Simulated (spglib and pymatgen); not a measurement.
# Hf3Ge structure problem

Space group P4₂/n, origin choice 1 (No. 86); a = 10.917 Å, b = 10.917 Å, c = 5.406 Å, α = 90.00°, β = 90.00°, γ = 90.00°

```
atom  site  symmetry       x       y       z
----  ----  --------  ------  ------  ------
Hf      8g         1  0.6820  0.2163  0.0050
Hf      8g         1  0.0271  0.1405  0.2217
Hf      8g         1  0.3932  0.0825  0.0260
Ge      8g         1  0.0409  0.2040  0.7144
```

Task: Which reflections appear in the electron diffraction pattern down [112]?

Result: one of each Friedel pair, out to 0.69 1/Å (kinematic intensities, thin crystal, no double diffraction; above 0.5 % of the strongest):

```
hkl      g (1/Å)  d (Å)  I (%)
-------  -------  -----  -----
2 -2 0     0.259  3.860    0.7
3 -1 -1    0.344  2.910     18
1 -3 1     0.344  2.910    3.4
3 -3 0     0.389  2.573    100
4 -2 -1    0.449  2.225     13
2 -4 1     0.449  2.225    5.5
2 2 -2     0.452  2.214     46
3 1 -2     0.470  2.128     49
4 -4 0     0.518  1.930    1.6
4 0 -2     0.521  1.921    7.1
0 4 -2     0.521  1.921    7.1
5 -3 -1    0.565  1.769    1.0
1 -5 2     0.596  1.678    3.2
5 -5 0     0.648  1.544     41
6 -4 -1    0.686  1.458    9.9
```

Coordinates from mp-1202616 of the Materials Project (computed, not measured). Worked out with spglib and pymatgen to 0.01 Å.
